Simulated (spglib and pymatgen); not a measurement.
```yaml
crystal:
  lattice:
    - [6.02406, 0.00000, 0.00000]
    - [0.00000, 3.00205, 3.01128]
    - [0.00000, -3.00205, 3.01128]
  atoms:
    - { symbol: Pb, position: [0.50000, 0.97748, 0.97748] }
    - { symbol: Pb, position: [0.00000, 0.47748, 0.47748] }
    - { symbol: F, position: [0.76477, 0.97361, 0.45867] }
    - { symbol: F, position: [0.23523, 0.45867, 0.97361] }
    - { symbol: F, position: [0.73523, 0.47361, 0.95867] }
    - { symbol: F, position: [0.26477, 0.95867, 0.47361] }
```

Q: Compute the reciprocal basis b1, b2, b3 (a_i·b_j = 2π δ_ij).

A: rows in 1/Å:
```
 1.0430   0.0000   0.0000
 0.0000   1.0465   1.0433
 0.0000  -1.0465   1.0433
```

Zone volume 2.277 Å⁻³.

Q: Reduce the Γ-centred 4×5×5 Monkhorst–Pack mesh by symmetry and time reversal: how many points are left?

A: 27 of 100.

The structure is the DFT-relaxed one (GGA, GGA+U or r2SCAN) of Materials Project entry mp-685150. By spglib and pymatgen, symprec 0.01 Å.
